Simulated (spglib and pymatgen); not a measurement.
**Er$_{2}$CuTe$_{2}$(SO$_{7}$)$_{2}$: a form to analyse**

This cell was written in a non-standard basis with a shifted origin.

```
CELL_PARAMETERS angstrom
     -4.73998     3.96569    -5.35346
      8.58185     0.65263    -2.43019
     -1.78009    -4.87261     0.13216
ATOMIC_POSITIONS crystal
  Cu 0.64683 0.25715 0.06784
  Er 0.41723 0.50935 0.24684
  Er 0.87643 0.00495 0.88884
  O  0.97423 0.84525 0.51784
  O  0.73383 0.18445 0.74594
  O  0.70523 0.06865 0.14904
  O  0.59873 0.81715 0.37984
  O  0.96433 0.51015 0.46244
  O  0.55983 0.32985 0.38974
  O  0.58843 0.44565 0.98664
  O  0.69493 0.69715 0.75584
  O  0.16203 0.18105 0.81574
  O  0.19733 0.52035 0.88054
  O  0.32933 0.00415 0.67324
  O  0.09633 0.99395 0.25514
  O  0.31943 0.66905 0.61784
  O  0.13163 0.33325 0.31994
  S  0.14463 0.00555 0.56314
  S  0.14903 0.50875 0.57254
  Te 0.52983 0.98445 0.30524
  Te 0.76383 0.52985 0.83044
```

Question: Reduce this cell to its standard setting and name the space group.

Answer: Triclinic, point group -1, Pearson symbol aP21; the primitive cell holds 21 atoms. Sites, in one of the equivalent choices of origin:

Space group P-1 (No. 2); a = 5.189 Å, b = 7.928 Å, c = 8.176 Å, α = 62.25°, β = 74.14°, γ = 85.20°

| atom | site | symmetry | x | y | z |
|---|---|---|---|---|---|
| Er | 2i | 1 | 0.0732 | 0.2522 | 0.0182 |
| Cu | 1b | -1 | 0.0000 | 0.0000 | 0.5000 |
| Te | 2i | 1 | 0.5101 | 0.2727 | 0.3443 |
| S | 2i | 1 | 0.2531 | 0.7484 | 0.2494 |
| O | 2i | 1 | 0.1381 | 0.5881 | 0.2393 |
| O | 2i | 1 | 0.1416 | 0.7470 | 0.4355 |
| O | 2i | 1 | 0.5495 | 0.7368 | 0.2127 |
| O | 2i | 1 | 0.1760 | 0.9239 | 0.0913 |
| O | 2i | 1 | 0.7520 | 0.4400 | 0.1081 |
| O | 2i | 1 | 0.2697 | 0.1885 | 0.2531 |
| O | 2i | 1 | 0.7508 | 0.0727 | 0.3403 |

The structure is the DFT-relaxed one (GGA, GGA+U or r2SCAN) of Materials Project entry mp-1190344. Analysis: spglib and pymatgen, 0.01 Å.
